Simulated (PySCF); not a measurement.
CH6AlAsF2 (SMILES [AsH3].[CH3][Al]([F])[F]), singlet, geometry from GFN2-xTB (such geometries of metal compounds can be far from the true shape); PySCF with DF-PBE/def2-SV(P).

Here is a job for PySCF.
```python
from pyscf import gto, scf, dft

mol = gto.M(
    atom='''
Al   -0.26641430    0.62272072    1.05170478
F     1.38091926    0.72746481    1.24896001
F    -0.93965584   -0.65199473    1.86811676
C    -1.30314345    2.12907251    0.31612770
H    -1.49799422    2.93701696    1.02245386
H    -2.27670822    1.79162694   -0.04751340
H    -0.77316911    2.57683094   -0.52994186
As    0.28110600   -0.76670058   -1.18648223
H     1.17776016   -1.81215459   -0.63040954
H     1.42578025   -0.12371669   -1.89164729
H    -0.02129106   -1.61751983   -2.39164760
''',
    basis='def2-sv(p)',
    verbose=4,
    max_memory=1800,
)

mf = dft.RKS(mol)
mf.xc = 'pbe'
mf = mf.density_fit(auxbasis='def2-universal-jkfit')
mf.kernel()
```

Output, abridged:

```
PySCF version 2.14.0

[INPUT] verbose = 4
[INPUT] num. atoms = 11
[INPUT] num. electrons = 76
[INPUT] charge = 0
[INPUT] spin (= nelec alpha-beta = 2S) = 0
[INPUT] symmetry False subgroup None
[INPUT] Mole.unit = angstrom
[INPUT] Symbol           X                Y                Z      unit          X                Y                Z       unit  Magmom
[INPUT]  1 Al    -0.266414300000   0.622720720000   1.051704780000 AA   -0.503450062668   1.176771612892   1.987433998096 Bohr   0.0
[INPUT]  2 F      1.380919260000   0.727464810000   1.248960010000 AA    2.609559201537   1.374709256159   2.360192359434 Bohr   0.0
[INPUT]  3 F     -0.939655840000  -0.651994730000   1.868116760000 AA   -1.775692188948  -1.232091474360   3.530229045110 Bohr   0.0
[INPUT]  4 C     -1.303143450000   2.129072510000   0.316127700000 AA   -2.462584221521   4.023363943240   0.597394773389 Bohr   0.0
[INPUT]  5 H     -1.497994220000   2.937016960000   1.022453860000 AA   -2.830798811981   5.550157677603   1.932157770404 Bohr   0.0
[INPUT]  6 H     -2.276708220000   1.791626940000  -0.047513400000 AA   -4.302355001346   3.385684233993  -0.089787313247 Bohr   0.0
[INPUT]  7 H     -0.773169110000   2.576830940000  -0.529941860000 AA   -1.461077865874   4.869504745906  -1.001444977343 Bohr   0.0
[INPUT]  8 As     0.281106000000  -0.766700580000  -1.186482230000 AA    0.531213351972  -1.448854115745  -2.242126466363 Bohr   0.0
[INPUT]  9 H      1.177760160000  -1.812154590000  -0.630409540000 AA    2.225644142824  -3.424475870473  -1.191301376913 Bohr   0.0
[INPUT] 10 H      1.425780250000  -0.123716690000  -1.891647290000 AA    2.694334186314  -0.233790661138  -3.574695302376 Bohr   0.0
[INPUT] 11 H     -0.021291060000  -1.617519830000  -2.391647600000 AA   -0.040234272302  -3.056669479753  -4.519558950473 Bohr   0.0

nuclear repulsion = 432.089771542772
number of shells = 50
number of NR pGTOs = 206
number of NR cGTOs = 104
basis = def2-sv(p)
ecp = {}

******** <class 'pyscf.df.df_jk.DFRKS'> ********
method = DFRKS
initial guess = minao
damping factor = 0
level_shift factor = 0
DIIS = <class 'pyscf.scf.diis.CDIIS'>
diis_start_cycle = 1
diis_space = 8
diis_damp = 0
SCF conv_tol = 1e-09
SCF conv_tol_grad = None
SCF max_cycles = 50
direct_scf = False
XC library pyscf.dft.libxc version 7.1.2
    S. Lehtola, C. Steigemann, M. J. T. Oliveira, and M. A. L. Marques,  SoftwareX 7, 1–5 (2018)
XC functionals = pbe
    J. P. Perdew, K. Burke, and M. Ernzerhof,  Phys. Rev. Lett. 77, 3865 (1996)
    J. P. Perdew, K. Burke, and M. Ernzerhof,  Phys. Rev. Lett. 78, 1396 (1997)
    J. P. Perdew, K. Burke, and M. Ernzerhof,  Phys. Rev. Lett. 77, 3865 (1996)
    J. P. Perdew, K. Burke, and M. Ernzerhof,  Phys. Rev. Lett. 78, 1396 (1997)
radial grids:
    Treutler-Ahlrichs [JCP 102, 346 (1995); DOI:10.1063/1.469408] (M4) radial grids

becke partition: Becke, JCP 88, 2547 (1988); DOI:10.1063/1.454033
pruning grids: <function nwchem_prune>
grids dens level: 3
symmetrized grids: False
atomic radii adjust function: <function treutler_atomic_radii_adjust>
small_rho_cutoff = 0
Set gradient conv threshold to 3.16228e-05
Initial guess from minao.
tot grids = 141096
init E= -2717.79934839128
  HOMO = -0.323274097859996  LUMO = -0.0846160803599254  gap/eV = 6.49422
cycle= 1 E= -2718.37207464307  delta_E= -0.573  |g|= 1.02  |ddm|= 3.15
  HOMO = -0.124961184500004  LUMO = -0.0430835672126828  gap/eV = 2.22800
cycle= 2 E= -2717.61065283176  delta_E= 0.761  |g|= 2.27  |ddm|= 3.05
  HOMO = -0.2347423189684  LUMO = -0.0433405895158763  gap/eV = 5.20831
cycle= 3 E= -2718.55050880653  delta_E= -0.94  |g|= 0.256  |ddm|=  2.3
  HOMO = -0.266044772374572  LUMO = -0.0513198954401872  gap/eV = 5.84296
cycle= 4 E= -2718.56348276973  delta_E= -0.013  |g|= 0.114  |ddm|= 0.355
  HOMO = -0.255791695151809  LUMO = -0.0549436865654886  gap/eV = 5.46535
cycle= 5 E= -2718.56664685174  delta_E= -0.00316  |g|= 0.0221  |ddm|= 0.12
  HOMO = -0.256008764740713  LUMO = -0.053265819495691  gap/eV = 5.51692
cycle= 6 E= -2718.56672776009  delta_E= -8.09e-05  |g|= 0.00895  |ddm|= 0.0249
  HOMO = -0.2562174269316  LUMO = -0.053199145270753  gap/eV = 5.52441
cycle= 7 E= -2718.56674118884  delta_E= -1.34e-05  |g|= 0.00261  |ddm|= 0.00785
  HOMO = -0.256106548461698  LUMO = -0.0531499571991407  gap/eV = 5.52273
cycle= 8 E= -2718.56674246197  delta_E= -1.27e-06  |g|= 0.000508  |ddm|= 0.00271
  HOMO = -0.256099095383159  LUMO = -0.053128396774401  gap/eV = 5.52311
cycle= 9 E= -2718.56674255128  delta_E= -8.93e-08  |g|= 0.000127  |ddm|= 0.000782
  HOMO = -0.256112766829275  LUMO = -0.053147500570311  gap/eV = 5.52297
cycle= 10 E= -2718.56674255445  delta_E= -3.17e-09  |g|= 4.93e-05  |ddm|= 0.000236
  HOMO = -0.256113151871814  LUMO = -0.0531433484859645  gap/eV = 5.52309
cycle= 11 E= -2718.56674255495  delta_E= -5.02e-10  |g|= 8.58e-06  |ddm|= 7.89e-05
  HOMO = -0.256111864017347  LUMO = -0.0531430103853938  gap/eV = 5.52306
Extra cycle  E= -2718.56674255494  delta_E= 1.5e-11  |g|= 1.23e-05  |ddm|= 2.19e-05
converged SCF energy = -2718.56674255494
```
